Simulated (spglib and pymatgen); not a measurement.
Er(BC)2: a form to analyse

Space group P4/mbm (No. 127); a = b = 5.316 Å, c = 3.509 Å, α = β = γ = 90.00°

```tsv
atom	site	symmetry	x	y	z
Er	2a	4/m..	0.0000	0.0000	0.0000
B	4h	m.2m	0.1360	0.3640	0.5000
C	4h	m.2m	0.3374	0.1626	0.5000
```

**Question.** Which lines does a powder of this crystal give with Co Kα radiation (λ = 1.79026 Å)?

**Answer.** Simulated powder pattern, Co Kα, λ = 1.79026 Å (kinematic, ideal powder, no thermal factors, no anomalous dispersion; the 30 strongest lines at most, above 1 %, up to 2θ = 90°):

| 2θ (°) | d (Å) | I/Imax (%) | hkl |
|---|---|---|---|
| 27.55 | 3.759 | 97 | (110) |
| 29.56 | 3.509 | 27 | (001) |
| 39.36 | 2.658 | 41 | (200) |
| 40.85 | 2.565 | 100 | (111) |
| 49.98 | 2.119 | 56 | (201) |
| 56.89 | 1.879 | 18 | (220) |
| 61.35 | 1.755 | 9.6 | (002) |
| 64.35 | 1.681 | 29 | (310) |
| 65.41 | 1.657 | 22 | (221) |
| 68.53 | 1.590 | 18 | (112) |
| 72.38 | 1.516 | 28 | (311) |
| 75.37 | 1.464 | 14 | (202) |
| 84.69 | 1.329 | 4.5 | (400) |
| 88.52 | 1.283 | 11 | (222) |

Structure: Materials Project mp-10856, relaxed with DFT. Worked out with spglib and pymatgen to 0.01 Å.
